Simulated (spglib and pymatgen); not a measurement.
Space group Cmcm (No. 63); a = 6.726 Å, b = 6.054 Å, c = 6.721 Å, α = β = γ = 90.00°

```json
[
 {"atom": "Na", "site": "4c", "symmetry": "m2m", "x": "0.0000", "y": "0.3523", "z": "0.2500"},
 {"atom": "B", "site": "4c", "symmetry": "m2m", "x": "0.0000", "y": "0.1512", "z": "0.7500"},
 {"atom": "F", "site": "8f", "symmetry": "m..", "x": "0.0000", "y": "0.7124", "z": "0.0806"},
 {"atom": "F", "site": "8g", "symmetry": "..m", "x": "0.1695", "y": "0.0157", "z": "0.7500"}
]
```

Problem. Expand the sites to the full conventional cell.

Solution. 24 atoms, in fractional coordinates:

```
atom       x       y       z
----  ------  ------  ------
Na    0.0000  0.3523  0.2500
Na    0.0000  0.6477  0.7500
Na    0.5000  0.1477  0.7500
Na    0.5000  0.8523  0.2500
B     0.0000  0.1512  0.7500
B     0.0000  0.8488  0.2500
B     0.5000  0.3488  0.2500
B     0.5000  0.6512  0.7500
F     0.0000  0.2876  0.5806
F     0.0000  0.2876  0.9194
F     0.0000  0.7124  0.0806
F     0.0000  0.7124  0.4194
F     0.5000  0.2124  0.0806
F     0.5000  0.2124  0.4194
F     0.5000  0.7876  0.5806
F     0.5000  0.7876  0.9194
F     0.1695  0.0157  0.7500
F     0.1695  0.9843  0.2500
F     0.3305  0.4843  0.2500
F     0.3305  0.5157  0.7500
F     0.6695  0.4843  0.2500
F     0.6695  0.5157  0.7500
F     0.8305  0.0157  0.7500
F     0.8305  0.9843  0.2500
```

Coordinates from mp-3521 of the Materials Project (computed, not measured). (spglib and pymatgen; tolerance 0.01 Å.)
